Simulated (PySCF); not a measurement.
Gas-phase reaction: AlCl3 + F ⇌ AlClF + 2 Cl

Computed with PySCF (xtb for GFN2) and rigid-rotor harmonic-oscillator thermochemistry at 1 bar. Table values come from the NASA 1993 polynomials. After a fit of one offset per element over all species, the range-separated, M06-2X, PBE0/def2-QZVP and CCSD(T)/def2-TZVPP enthalpies, where run, lie to one side of the table for AlClF (+54 kJ/mol): a fault of the table's entry, another state or a shared error of the levels is possible; this was not checked at source. † marks an energy on the PBE0/def2-TZVP geometry and frequencies; other levels use their own. CCSD(T) freezes the core. 6-31G* has spherical d functions here. Open shells (unrestricted): F (multiplicity 2, electronic degeneracy 6), AlClF (multiplicity 2), Cl (multiplicity 2, electronic degeneracy 6); the rest are closed-shell singlets. GFN2 has no spin-polarisation term. Spin-orbit splitting is ignored; it lowers the true energy and changes the entropy of F, Cl. B3LYP is the form with VWN-RPA correlation. For this reaction the table lies outside the span of B3LYP, CCSD(T), M06-2X, MP2, PBE0, r2SCAN, ωB97M-V, ωB97X-V in their largest bases here; which side is off was not settled. CCSD(T) isn't extrapolated to the basis-set limit; its ΔH°(298 K) is 313.5 kJ in def2-SVP and 318.1 kJ in def2-TZVPP. The harmonic model lacks anharmonicity and excited electronic states, which grow with temperature; levels with a mode under 35 cm⁻¹ are left out. The table's entry may be an old estimate for AlCl3, AlClF (not checked at source).

```
level                ΔH°(298 K), kJ  minus table  ΔG°(600 K), kJ
-------------------  --------------  -----------  --------------
table                         258.3            -           174.5
B3LYP/def2-TZVP†              294.4         36.1           207.1
BLYP/def2-TZVP†               271.1         12.8           183.9
CCSD(T)/def2-SVP†             313.5         55.2           226.3
CCSD(T)/def2-TZVPP†           318.1         59.8           230.8
GFN2-xTB                      327.1         68.8           239.5
HF/6-31G*                     259.9          1.6           172.3
HF/def2-TZVP†                 273.3         15.0           186.1
M06-2X/def2-TZVP†             322.9         64.6           235.7
PBE/def2-SVP                  316.3         58.0           229.3
PBE/def2-TZVP†                306.1         47.8           218.9
```
